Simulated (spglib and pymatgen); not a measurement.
Space group Fd-3m, origin choice 1 (No. 227); a = b = c = 11.225 Å, α = β = γ = 90.00°

| atom | site | symmetry | x | y | z |
|---|---|---|---|---|---|
| Yb | 16c | .-3m | 0.1250 | 0.1250 | 0.1250 |
| Mg | 8b | -43m | 0.5000 | 0.5000 | 0.5000 |
| S | 32e | .3m | 0.3727 | 0.3727 | 0.3727 |

Problem. What layers does a cut along (111) meet, and what is the surface unit cell?

Solution. Surface mesh 7.937 Å × 7.937 Å, angle 120.0°, area 54.56 Å². The stacking repeats (up to a lateral shift) every 6.481 Å. Layers (atoms within 0.1 Å grouped), per mesh:

```tsv
layer	height (Å)	atoms	gap to next (Å)
1	0.00	Yb3	1.60
2	1.60	S4	0.83
3	2.43	Mg	0.81
4	3.24	Yb	0.81
5	4.05	Mg	0.83
6	4.88	S4	1.60
```

The structure is the DFT-relaxed one (GGA, GGA+U or r2SCAN) of Materials Project entry mp-8272. Analysis: spglib and pymatgen, 0.01 Å.
